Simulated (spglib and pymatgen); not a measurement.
**Sm$_{2}$O$_{3}$ structure problem**

```cif
data_O48Sm32
_chemical_formula_sum 'Sm32 O48'
_space_group_name_H-M_alt 'Ia-3'
_space_group_IT_number 206
_space_group_name_Hall '-I 2b 2c 3'
_cell_length_a 10.93824
_cell_length_b 10.93824
_cell_length_c 10.93824
_cell_angle_alpha 90.000
_cell_angle_beta 90.000
_cell_angle_gamma 90.000
loop_
_atom_site_label
_atom_site_type_symbol
_atom_site_symmetry_multiplicity
_atom_site_Wyckoff_symbol
_atom_site_fract_x
_atom_site_fract_y
_atom_site_fract_z
_atom_site_occupancy
Sm1 Sm 8 a 0.00000 0.00000 0.00000 1
Sm2 Sm 24 d 0.00000 0.25000 0.28108 1
O1 O 48 e 0.09985 0.35900 0.12869 1
```

### Question
With the formal charges Sm +3, O -2, give the electrostatic site potentials and the Ewald energy per formula unit.

### Answer
Ewald energy -153.59 eV per Sm2O3 (-14819 kJ/mol). Potentials: Sm (8a) -29.93 V, Sm (24d) -29.97 V, O (48e) 21.24 V (zero of potential: the cell average). This is the point-charge term alone, without repulsion, polarisation or covalency.

Structure: Materials Project mp-218, relaxed with DFT. Analysis: spglib and pymatgen, 0.01 Å.
